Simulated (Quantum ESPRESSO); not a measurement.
```xyz
10
Lattice="0.0000 4.3824 4.5152 4.3824 0.0000 4.5152 4.3824 4.3824 0.0000" Properties=species:S:1:pos:R:3 pbc="T T T"
Rb     2.1912     2.1912     2.2576
Rb     6.5735     6.5735     6.7727
Li     4.3824     4.3824     4.5152
Bi     0.0000     0.0000     0.0000
F      4.3824     4.3824     2.2822
F      4.3824     4.3824     6.7481
F      2.2770     4.3824     4.5152
F      6.4877     4.3824     4.5152
F      4.3824     2.2770     4.5152
F      4.3824     6.4877     4.5152
```
The cell was made here from a computed Materials Project entry: strained by +2 % along the cube axis and by -1 % across it, atoms relaxed (PBE without dispersion, pw.x of a modified build of Quantum ESPRESSO, symmetry kept). The parent is Rb2LiBiF6 in Fm-3m; whether this form has been observed was not checked. Stability against distortions was not tested.

A lattice sum over point charges, one formal value an element (Rb +1, Li +1, Bi +3, F -1), with no Sternheimer factor, costs far less than a self-consistent run. Taken along the main axis of each site's self-consistent tensor, it gives:

```json
[
 {"site": "Bi (atom 4)", "V along that axis, point charges (a.u.)": "0.001"},
 {"site": "F1 (atoms 5, 6)", "V along that axis, point charges (a.u.)": "0.064"},
 {"site": "F2 (atoms 7, 8, 9, 10)", "V along that axis, point charges (a.u.)": "0.071"}
]
```

**Question.** How do the values of a PBE PAW density (pw.x of Quantum ESPRESSO, JTH datasets) with the all-electron reconstruction of Petrilli and co-workers compare?

**Answer.** 
```
site  Vzz, PAW (a.u.)  PAW over point charges
----  ---------------  ----------------------
Bi             -0.039                       –
F1              0.552                     8.7
F2              0.569                     8.0
```
  Cores are frozen. Against all-electron runs on small test molecules, this scheme's |Vzz| missed by −6 to +4 % (−29 % in KF) on F. Bi had no test against all-electron runs. Spin–orbit coupling is left out, a limit on Bi.
